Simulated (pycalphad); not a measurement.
CALPHAD calculation (pycalphad, COST 507 light-alloy database (1999)), 1 atm. The data set is of 1999 and partly superseded. Amounts are mole fractions of atoms. Diffusion is slow at the low end, where real alloys seldom reach equilibrium.

Q: Give the equilibrium state of Mn-65.5Al (at.%) at 247 °C.

A: AL8MN5_D810, fraction 0.522, with 58.3 Al at.%; AL11MN4, fraction 0.478, with 73.3 Al at.%.

Q: Give the equilibrium state of Mn-65.5Al (at.%) at 1047 °C.

A: AL8MN5_D810, fraction 0.719, with 62.2 Al at.%; liquid, fraction 0.281, with 73.8 Al at.%.

Database names, with the compositions (at.%) that they take in these runs: AL8MN5_D810: Al 58-65 Mn 35-42; AL11MN4: Al 73 Mn 27.
